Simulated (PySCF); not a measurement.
Gas-phase reaction: 4 CH3SiH3 + C3H4 (cyclic) = 3 ethylsilane + CH3SiH

Method: PySCF energies plus ideal-gas RRHO corrections (1 bar). † marks an energy on the PBE0/def2-TZVP geometry and frequencies; other levels use their own. CCSD(T) freezes the core. 6-31G* has spherical d functions here. All species are closed-shell singlets. CH3SiH: computed as isolated molecules; such fragments, hydroxides, amides, oligomers or adducts are transient or little studied in the gas. CCSD(T) isn't extrapolated to the basis-set limit.

```csv
level,"ΔH°(298 K), kJ"
BLYP/def2-TZVP†,-43
CCSD(T)/def2-TZVPP†,-76
HF/6-31G*,[?]
HF/def2-TZVP†,-52
M06-2X/def2-TZVP†,[?]
PBE/def2-SVP,-74
PBE/def2-TZVP†,[?]
PBE0/def2-QZVP†,-69
r2SCAN/def2-TZVP†,[?]
ωB97M-V/def2-TZVP†,-76
ωB97X-V/def2-TZVP†,-69
```

Q: Some entries are withheld; supply them.

A: 
- HF/6-31G*, ΔH°(298 K), kJ: -84
- M06-2X/def2-TZVP†, ΔH°(298 K), kJ: -67
- PBE/def2-TZVP†, ΔH°(298 K), kJ: -62
- r2SCAN/def2-TZVP†, ΔH°(298 K), kJ: -56
